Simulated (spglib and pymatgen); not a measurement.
## CaCdPd in Pnma

Space group Pnma (No. 62); a = 7.289 Å, b = 4.329 Å, c = 8.539 Å, α = β = γ = 90.00°

| atom | site | symmetry | x | y | z |
|---|---|---|---|---|---|
| Ca | 4c | .m. | 0.0342 | 0.2500 | 0.1790 |
| Cd | 4c | .m. | 0.1434 | 0.2500 | 0.5618 |
| Pd | 4c | .m. | 0.2386 | 0.7500 | 0.3714 |

**Question.** Generate every atomic position in the conventional cell.

**Answer.** 12 atoms, in fractional coordinates:

```tsv
atom	x	y	z
Ca	0.0342	0.2500	0.1790
Ca	0.4658	0.7500	0.6790
Ca	0.5342	0.2500	0.3210
Ca	0.9658	0.7500	0.8210
Cd	0.1434	0.2500	0.5618
Cd	0.3566	0.7500	0.0618
Cd	0.6434	0.2500	0.9382
Cd	0.8566	0.7500	0.4382
Pd	0.2386	0.7500	0.3714
Pd	0.2614	0.2500	0.8714
Pd	0.7386	0.7500	0.1286
Pd	0.7614	0.2500	0.6286
```

Structure: Materials Project mp-1103172, relaxed with DFT. Analysis: spglib and pymatgen, 0.01 Å.
